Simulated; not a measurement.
**Meshes and cutoff for the phonons of AgS (built on the sites of a database entry of CuO)**

Wanted: convergence of the phonons of AgS (built on the sites of a database entry of CuO) against cost.

Program: an electronic-structure code. Level of theory: DFT LDA, scalar-relativistic, plane waves, PAW. Results are calculated unless marked as measured.

The structure was built from a prototype and need not be the compound's stable phase.

## Step 1: The starting structure

The structure is cubic, space group Fm-3m (No. 225). Conventional cell: a = 5.128 Å, b = 5.128 Å, c = 5.128 Å, α = 90.00°, β = 90.00°, γ = 90.00°. Ag has 6 S at 2.56 Å nearest. S has 6 Ag at 2.56 Å nearest. Farther neighbours and most contacts between anions are not listed.

## Step 2: Relaxing to small forces for the phonons

Phonons need a cell at rest on their own settings, so the relaxation is repeated with tight tolerances on forces and stress, using the mesh and the filling of the phonon run that follows.

Input file input.yaml:

```yaml
crystal:
  lattice:
    - [0.0, 2.5641949983, 2.5641949983]
    - [2.5641949983, 0.0, 2.5641949983]
    - [2.5641949983, 2.5641949983, 0.0]
  atoms:
    - { symbol: Ag, position: [0.0, 0.0, 0.0] }
    - { symbol: S, position: [0.5, 0.5, 0.5] }
kpoints:
  mp_grid: { grid: [12, 12, 12] }
hamiltonian:
  xc: lda
scf:
  occupations: { method: methfessel_paxton, width: 0.15 }
output:
  forces: true
  stress: true
  eigenvalues: true
relax:
  adjacent_minimum: "off"
  f_tol: 0.001
  max_steps: 60
  cell: { stress_tol: 0.01 }
```

The run is started by

```console
dft run input.yaml --threads 8 --pin off --max-ram 14336MiB --backend cpu --events-out ev --progress --plain --runs-dir out
```

Numbers of over 12 decimals in the logs are rounded to 6 here.

The program printed:

```text
Engine: dft, aarch64-unknown-linux-gnu
Pseudopotentials: kind: paw
Pseudopotential: Ag, paw, valence charge 19, recommended cutoff 420 eV (normal), Ag.paw
Pseudopotential: S, paw, valence charge 6, recommended cutoff 420 eV (normal), S.paw
Functional definition: SPW92
  exchange = slater_x
  correlation = pw_c
Crystal: 2 atoms, lattice volume = 33.720 Å³
Basis set: ecut = 420 eV, 645 PW (Γ)
[...]
--- Relaxed structure (2 steps of the walk, 2 accepted, 1 SCFs on fresh bases) ---
  F+E_penalty+E_count = -8327.67455972 eV   max|allowed force component| = 1.709e-30 eV/Å   (the final SCF, on the basis selected at the relaxed cell)
  cell:  # Å, volume = 33.7077 Å³
    - [0, 2.563891, 2.563891]
    - [2.563891, 0, 2.563891]
    - [2.563891, 2.563891, 0]
  atoms:
    - { symbol: Ag, position: [0, 0, 0] }
    - { symbol: S, position: [0.5, 0.5, 0.5] }
[key lines of the parts left out:]
SCF converged after 5 iterations
Free energy (F): -8327.674560 eV
Fermi energy:    12.324147 eV
P = ⅓ Tr σ = 0.0023 GPa (0.023 kbar)
```

The job ended after 1.1 s (8 threads of Arm Neoverse V2, shared host; peak memory 0.35 GiB; 6 s of CPU time).

This run has no spin polarisation although its electron count is odd.

Little changed from the start: no atom moved by 0.005 Å and no cell edge by 0.1 %.

Numbers from this step:

* pressure: 0.002341 GPa
* volume per atom: 16.85 Å³
* gap on the k-mesh: 0 eV

The forces vanish by symmetry and the pressure is 0.002 GPa, within the tolerances set. The cell now holds 16.85 Å³/atom.

## Step 3: Phonons on a q mesh

Stability and thermal properties need the whole zone. Linear response on a 4×4×4 q mesh gives force constants as far as a supercell of that size would.

Input file input.yaml:

```yaml
crystal:
  lattice:
    - [0.0, 2.5638909926, 2.5638909926]
    - [2.5638909926, 0.0, 2.5638909926]
    - [2.5638909926, 2.5638909926, 0.0]
  atoms:
    - { symbol: Ag, position: [0.0, 0.0, 0.0] }
    - { symbol: S, position: [0.5, 0.5, 0.5] }
kpoints:
  mp_grid: { grid: [12, 12, 12] }
hamiltonian:
  xc: lda
scf:
  occupations: { method: methfessel_paxton, width: 0.15 }
output:
  eigenvalues: true
phonons:
  method: dfpt
  qmesh: [4, 4, 4]
  temperatures: { t_max: 1000, t_step: 50 }
  qpath:
    path:
      - [[0.0, 0.0, 0.0], [0.5, 0.0, 0.5], [0.625, 0.25, 0.625]]
      - [[0.375, 0.375, 0.75], [0.0, 0.0, 0.0], [0.5, 0.5, 0.5], [0.5, 0.25, 0.75], [0.5, 0.0, 0.5]]
    npoints: 10
```

The program printed:

```text
[...]
Crystal: 2 atoms, lattice volume = 33.708 Å³
Basis set: ecut = 420 eV, 645 PW (Γ), exchange–correlation on 50×50×50 points (8 copies of the dense FFT grid, shifted against one another)
Bands: 17, of which v1, the nominal top of the filled ones, is band 13 counted from 1 (12 counted from 0)
Symmetry: 48 space group operations
k-points: 72 of 1728
[...]
SCF iter   1: F=—  HF=-8327.680973 eV  |F-HF|=—  |Δ(HF+E_count)|=         —  Δρ=9.46e-3  dr2=2.03e-2  ethr=1.77e-3  ⟨swp⟩=5.0  Hψ=5920  notcnv=0
[...]
SCF iter   9: F=-8327.674561 eV  HF=-8327.674561 eV  |F-HF|=1.82e-12  |Δ(HF+E_count)|=  7.28e-12  S|Δr|=    0.00e0  Δρ=3.53e-8  dr2=2.15e-13  ethr=1.00e-12  ⟨swp⟩=5.4  Hψ=4863  notcnv=0
SCF 1 converged in 9 iterations: F = -8327.674561 eV  dr2 = 2.15e-13
[...]
phonons: the bands overlap, so this run is a metal and interpolates without the dipole-dipole term. If the crystal is really an insulator or semiconductor, its LO-TO splitting is missing
NSCF: frozen V_eff on 72 k-points
[...]
DFPT response loops at q = (0, 0, 0) (fractional): preconditioner auto → Kerker (q_TF=auto, 2.596 Å⁻¹) (partly filled bands, converged f_vac=0.000); β = 1.00, the filter's whole step (`scf.mixing.beta` (0.50) is not read by the response loops under this deck's `scf.mixing.preconditioner`; to damp them name `kerker` or `kerker_dos`, under which they read `scf.mixing.beta`, and type it under 1.00, their step now; both keys bind the ground state too); Broyden in place of MSR1
[...]
SCF converged after 9 iterations
[...]
Free energy (F): -8327.674561 eV
[...]
Internal energy: -8327.672867 eV  (E = F + TS)
E sigma→0 (E₀):  -8327.674138 eV
Entropy (-TS):   -0.001694 eV (-0.847 meV/atom)
Fermi energy:    12.324147 eV
[...]
--- Band table (eV; the first three rows and the last of 72) ---
  k-point 0: bands = [... 9 lower, 7.8759, 11.1764, 11.1764, 11.1764, 15.0787, 22.5973, 22.5973, 22.5973]
  k-point 1: bands = [... 9 lower, 7.9100, 10.7610, 11.3653, 11.3653, 15.5763, 21.7527, 22.5278, 22.5278]
  k-point 2: bands = [... 9 lower, 8.0160, 10.0234, 11.8368, 11.8368, 16.5346, 20.7233, 22.0161, 22.0161]
  k-point 71: bands = [... 9 lower, 9.1384, 9.3898, 9.3898, 10.3085, 17.5886, 20.4933, 20.6479, 20.6479]
--- Phonons (Γ-DFPT): 2 representative perturbations + reference (Σ response iterations 6) ---
  ASR residual: 1.009e-5 → 0.000e0 eV/Å²; symmetrization residual: 3.927e-6 eV/Å²
  ASR residual per site (eV/Å²): 1.01e-5 5.47e-6
  Γ frequencies (cm⁻¹): 0.00 0.00 0.00 248.70 248.70 248.70
--- Phonons (arbitrary-q DFPT): 8 irreducible q on the 4×4×4 mesh ---
  q = [0.0000, 0.0000, 0.0000] (star 1, of the zone-centre solve; hermiticity 1.40e-6, symmetrization 2.33e-12): -0.00 -0.00 -0.00 248.70 248.70 248.70
  q = [0.0000, 0.0000, 0.2500] (star 8, 2 solved perturbations on 936 of 1728 k-point pairs; hermiticity 5.22e-7, symmetrization 1.07e-12): 63.27 63.27 110.99 192.30 192.30 229.42
[...]
q = [0.0000, 0.2500, 0.2500] (star 6, 4 solved perturbations in 1608 linear systems a pass and spin channel, the states on 510 of 1728 k-point pairs; hermiticity 9.70e-7, symmetrization 9.10e-13): 42.19 42.19 95.92 137.19 247.19 247.19
[...]
sum rule: each row above includes the acoustic sum rule's correction from the zone centre's row sums; it moved no ω² by more than (0.22 cm⁻¹)²
  mesh force constants: q→R imaginary residual 6.53e-18; ASR residual 1.009e-5 → 0.000e0 eV/Å²; symmetrization residual 7.994e-15 eV/Å²
  interpolated dispersion: 62 rows × 6 modes
  density of states and harmonic sums: on the 24×24×24 q-mesh, interpolated from the force constants of a 4×4×4 supercell (no non-analytic term)
  largest difference from the sums on the solved wave vectors: F 3.99e-2 eV, S 4.93e-5 and C_V 1.38e-5 eV/K
  zero-point energy: 0.053905 eV/cell   skipped modes (ω ≤ 0): 111, of them read as no rigid motion or as one in doubt: 108 (2.506e-1 modes/cell left out, lowest -117.68 cm⁻¹)   left out of the sums: 4.18e-2 of the cell's modes: C_V's classical limit lies that fraction below 3 k_B per atom; for a crystal, a wire or a layer, F and S can be off by more, and a phonons.interpolated_qmesh denser along its periods is the remedy for the sampling
```

Wall time 1.8 min (8 threads); peak memory 2.3 GiB.

Numbers from this step:

```yaml
sum_rule_residual_before_enforcement: 1.01e-5 eV/Å²
lowest_frequency_on_the_path: -113.9 cm⁻¹
point_group: m-3m
highest_frequency_on_the_path_or_at_a_solved_wavevector: 282.8 cm⁻¹
highest_optical_mode_at_the_zone_centre_no_lo_to_term: 248.7 cm⁻¹
lowest_optical_zone_centre_mode: 248.7 cm⁻¹
lowest_mode_on_the_q_mesh_acoustic_modes_at_gamma_apart: -117.7 cm⁻¹
```

Frequencies (cm⁻¹) solved at each irreducible wavevector; negative means imaginary. Frequencies by wavevector, by row:

| q in reciprocal lattice units | star | mode 1 | mode 2 | mode 3 | mode 4 | mode 5 | mode 6 |
| --- | --- | --- | --- | --- | --- | --- | --- |
| 0 0 0 | 1 | 0 | 0 | 0 | 248.7 | 248.7 | 248.7 |
| 0 0 0.25 | 8 | 63.3 | 63.3 | 111 | 192.3 | 192.3 | 229.4 |
| 0 0 -0.5 | 4 | -93.9 | -93.9 | 119.9 | 119.9 | 152.1 | 243.2 |
| 0 0.25 0.25 | 6 | 42.2 | 42.2 | 95.9 | 137.2 | 247.2 | 247.2 |
| 0 0.25 -0.5 | 24 | 80.1 | 105.3 | 112.5 | 210.7 | 212.7 | 259.3 |
| 0 0.25 -0.25 | 12 | -117.7 | 69 | 123.3 | 141.1 | 188.7 | 246 |
| 0 -0.5 -0.5 | 3 | 58.1 | 58.1 | 97 | 264.2 | 264.2 | 279.2 |
| 0.25 -0.5 -0.25 | 6 | 80.3 | 80.3 | 92.7 | 128.4 | 259.7 | 259.7 |

Interpolated from a 4×4×4 q mesh. Phonon branches along the path, in cm⁻¹:

| point | branch 1 | branch 2 | branch 3 | branch 4 | branch 5 | branch 6 |
| --- | --- | --- | --- | --- | --- | --- |
| Γ | 0 | 0 | 0 | 249 | 249 | 249 |
| halfway | 42 | 42 | 96 | 137 | 247 | 247 |
| X | 58 | 58 | 97 | 264 | 264 | 279 |
| halfway | 65 | 73 | 99 | 253 | 253 | 282 |
| U | 67 | 99 | 103 | 211 | 227 | 280 |
| jump to K | 67 | 99 | 103 | 211 | 227 | 280 |
| halfway | -68 | 50 | 126 | 128 | 192 | 245 |
| Γ | 0 | 0 | 0 | 249 | 249 | 249 |
| halfway | 63 | 63 | 111 | 192 | 192 | 229 |
| L | -94 | -94 | 120 | 120 | 152 | 243 |
| halfway | 63 | 98 | 129 | 136 | 206 | 252 |
| W | 80 | 80 | 93 | 128 | 260 | 260 |
| halfway | 66 | 82 | 98 | 214 | 263 | 279 |
| X | 58 | 58 | 97 | 264 | 264 | 279 |

The phonon branches as a text plot (rows in cm⁻¹):

```
    275 |           ********                                *****
    258 |  *    ********    *     ***                 ***********
    241 |** ****        *    *****   ******    *******  *
    225 |        *       **       ***     *****        *      *
    208 |  *              **     *         *          *
    192 |                   ***** **        *                *
    175 |   *   *          *                         *      *
    159 |                        *           *  *****
    142 |    ***            ****              **    ***
    126 |                  ******            * *************
    109 |       ****      *      *          *
     93 |    ***    *********     **       *         ************
     76 |   *          ***   **           *         *  ****** *
     60 |  *    ********  *    *    *      ***        *      ****
     43 |      *           *    *****    **   *      *
     27 | *****                     **  **
     10 | *                          *  *
     -6 |*                            **           *
    -23 |
    -40 |                                           *
    -56 |                                      *
    -73 |                   *   *                 **
    -89 |                                       ***
   -106 |                    ***
         Γ           X  U|K            Γ         L        W     X
```

Symmetry leaves 8 wavevectors to solve. The lowest mode among them, the acoustic zeros apart, lies at q = (0, 0.25, -0.25) and is imaginary, 117.7i cm⁻¹, so the energy falls along it.

## Step 4: Another q mesh, q mesh 2×2×2

The q mesh is changed to 2×2×2, to see how far the force constants must reach.

input.yaml, as its differences from that of step 3:

```diff
@@ -18,3 +18,3 @@
   method: dfpt
-  qmesh: [4, 4, 4]
+  qmesh: [2, 2, 2]
   temperatures: { t_max: 1000, t_step: 50 }
```

The program printed:

```text
[...]
Crystal: 2 atoms, lattice volume = 33.708 Å³
Basis set: ecut = 420 eV, 645 PW (Γ), exchange–correlation on 50×50×50 points (8 copies of the dense FFT grid, shifted against one another)
Bands: 17, of which v1, the nominal top of the filled ones, is band 13 counted from 1 (12 counted from 0)
Symmetry: 48 space group operations
k-points: 72 of 1728
[...]
SCF iter   1: F=—  HF=-8327.680973 eV  |F-HF|=—  |Δ(HF+E_count)|=         —  Δρ=9.46e-3  dr2=2.03e-2  ethr=1.77e-3  ⟨swp⟩=5.0  Hψ=5920  notcnv=0
[...]
SCF iter   9: F=-8327.674561 eV  HF=-8327.674561 eV  |F-HF|=1.82e-12  |Δ(HF+E_count)|=  7.28e-12  S|Δr|=    0.00e0  Δρ=3.53e-8  dr2=2.15e-13  ethr=1.00e-12  ⟨swp⟩=5.4  Hψ=4863  notcnv=0
SCF 1 converged in 9 iterations: F = -8327.674561 eV  dr2 = 2.15e-13
[...]
SCF converged after 9 iterations
[...]
Free energy (F): -8327.674561 eV
[...]
Internal energy: -8327.672867 eV  (E = F + TS)
E sigma→0 (E₀):  -8327.674138 eV
Entropy (-TS):   -0.001694 eV (-0.847 meV/atom)
Fermi energy:    12.324147 eV
[...]
--- Band table (eV; the first three rows and the last of 72) ---
  k-point 0: bands = [... 9 lower, 7.8759, 11.1764, 11.1764, 11.1764, 15.0787, 22.5973, 22.5973, 22.5973]
  k-point 1: bands = [... 9 lower, 7.9100, 10.7610, 11.3653, 11.3653, 15.5763, 21.7527, 22.5278, 22.5278]
  k-point 2: bands = [... 9 lower, 8.0160, 10.0234, 11.8368, 11.8368, 16.5346, 20.7233, 22.0161, 22.0161]
  k-point 71: bands = [... 9 lower, 9.1384, 9.3898, 9.3898, 10.3085, 17.5886, 20.4933, 20.6479, 20.6479]
[...]
ASR residual: 1.009e-5 → 0.000e0 eV/Å²; symmetrization residual: 3.927e-6 eV/Å²
  ASR residual per site (eV/Å²): 1.01e-5 5.47e-6
  Γ frequencies (cm⁻¹): 0.00 0.00 0.00 248.70 248.70 248.70
--- Phonons (arbitrary-q DFPT): 3 irreducible q on the 2×2×2 mesh ---
[...]
interpolated dispersion: 62 rows × 6 modes
[...]
```

Wall time 17 s (8 threads); peak memory 0.89 GiB.

This step gave:

```yaml
lowest_frequency_on_the_path: -93.87 cm⁻¹
highest_frequency_on_the_path_or_at_a_solved_wavevector: 279.3 cm⁻¹
lowest_mode_on_the_q_mesh_acoustic_modes_at_gamma_apart: -93.87 cm⁻¹
```

Frequencies (cm⁻¹) solved at each irreducible wavevector; negative means imaginary. Frequencies by wavevector, by row:

| q in reciprocal lattice units | star | mode 1 | mode 2 | mode 3 | mode 4 | mode 5 | mode 6 |
| --- | --- | --- | --- | --- | --- | --- | --- |
| 0 0 0 | 1 | 0 | 0 | 0 | 248.7 | 248.7 | 248.7 |
| 0 0 -0.5 | 4 | -93.9 | -93.9 | 119.9 | 119.9 | 152.1 | 243.2 |
| 0 -0.5 -0.5 | 3 | 58.1 | 58.1 | 97 | 264.2 | 264.2 | 279.2 |

Interpolated from a 2×2×2 q mesh, rough between the solved points. The phonon branches at the labelled points (cm⁻¹):

| point | branch 1 | branch 2 | branch 3 | branch 4 | branch 5 | branch 6 |
| --- | --- | --- | --- | --- | --- | --- |
| Γ | 0 | 0 | 0 | 249 | 249 | 249 |
| halfway | -37 | -37 | 128 | 209 | 234 | 234 |
| X | 58 | 58 | 97 | 264 | 264 | 279 |
| halfway | 59 | 73 | 92 | 250 | 260 | 271 |
| U | 64 | 76 | 103 | 209 | 250 | 251 |
| jump to K | 64 | 76 | 103 | 209 | 250 | 251 |
| halfway | -61 | 41 | 124 | 152 | 220 | 230 |
| Γ | 0 | 0 | 0 | 249 | 249 | 249 |
| halfway | -43 | -43 | 103 | 189 | 189 | 248 |
| L | -94 | -94 | 120 | 120 | 152 | 243 |
| halfway | 47 | 48 | 128 | 146 | 191 | 252 |
| W | 66 | 66 | 124 | 209 | 248 | 248 |
| halfway | 57 | 88 | 88 | 241 | 255 | 265 |
| X | 58 | 58 | 97 | 264 | 264 | 279 |

The phonon branches as a text plot (rows in cm⁻¹):

```
    272 |           *****                                     ***
    256 |*        *** *****           ******         ************
    240 | ********      *  **    *****  **  *********    * * *
    225 |   *   *        *  ******  *     *             *   *
    209 |    ***          *       **       *           * ***
    194 |                                   *         *
    178 |                  *     *                   *  *
    163 |                                    *     **  *
    147 |                   *** *             *****   *
    132 |      **           *  **             **    *******
    116 |    **  *         * **              *  ****       *
    100 |         *****  **      *          *               ** **
     85 |   *          ***  ***   **       *                ***
     69 |              * ***   *          *             ****   *
     54 |  *      *******  *        *                 **    *****
     38 |        *              *        *
     23 | *                 *    *   *  *            *
      7 |*                        **  **             *
     -8 | *                         **  **
    -24 |  *    *                   *     *
    -39 |   ****             **   **       **
    -55 |                      ***           *      *
    -71 |                                     *    *
    -86 |                                      ****
         Γ           X  U|K            Γ         L        W     X
```

On this path the spectrum ends at 279 cm⁻¹ (at X). A branch goes imaginary (drawn negative), down to -93.9 cm⁻¹ at L, so this structure is not a minimum of the harmonic energy.

## Step 5: Another q mesh, q mesh 3×3×3

The q mesh is changed to 3×3×3, to see how far the force constants must reach.

input.yaml, as its differences from that of step 4:

```diff
@@ -18,3 +18,3 @@
   method: dfpt
-  qmesh: [2, 2, 2]
+  qmesh: [3, 3, 3]
   temperatures: { t_max: 1000, t_step: 50 }
```

The program printed:

```text
[...]
Crystal: 2 atoms, lattice volume = 33.708 Å³
Basis set: ecut = 420 eV, 645 PW (Γ), exchange–correlation on 50×50×50 points (8 copies of the dense FFT grid, shifted against one another)
Bands: 17, of which v1, the nominal top of the filled ones, is band 13 counted from 1 (12 counted from 0)
Symmetry: 48 space group operations
k-points: 72 of 1728
[...]
k-point 71: bands = [... 9 lower, 9.1384, 9.3898, 9.3898, 10.3085, 17.5886, 20.4933, 20.6479, 20.6479]
[...]
ASR residual: 1.009e-5 → 0.000e0 eV/Å²; symmetrization residual: 3.927e-6 eV/Å²
  ASR residual per site (eV/Å²): 1.01e-5 5.47e-6
  Γ frequencies (cm⁻¹): 0.00 0.00 0.00 248.70 248.70 248.70
--- Phonons (arbitrary-q DFPT): 4 irreducible q on the 3×3×3 mesh ---
[...]
interpolated dispersion: 62 rows × 6 modes
[...]
[key lines of the parts left out:]
SCF converged after 9 iterations
Free energy (F): -8327.674561 eV
Fermi energy:    12.324147 eV
```

Elapsed: 45 s, on 8 threads; peak memory 1.4 GiB.

Frequencies (cm⁻¹) solved at each irreducible wavevector; negative means imaginary. Frequencies by wavevector, by row:

| q in reciprocal lattice units | star | mode 1 | mode 2 | mode 3 | mode 4 | mode 5 | mode 6 |
| --- | --- | --- | --- | --- | --- | --- | --- |
| 0 0 0 | 1 | 0 | 0 | 0 | 248.7 | 248.7 | 248.7 |
| 0 0 0.3333 | 8 | 58.8 | 58.8 | 132.2 | 145.6 | 145.6 | 218.5 |
| 0 0.3333 0.3333 | 6 | 51.5 | 51.5 | 122.5 | 223.7 | 255.9 | 255.9 |
| 0 0.3333 -0.3333 | 12 | 81.3 | 86.4 | 125.1 | 179.8 | 213.5 | 263.9 |

(Part 1 of 3 ends here.)

[Logs are printed without paths, hosts, clocks, repeated set-up lines and the standing remarks that a program may print on its own settings, such as how far it seeks lower states.]

[Hosts, paths, dates, database ids (printed as entryN), source tags and the programs' standing remarks are cut or masked in the printed files.]
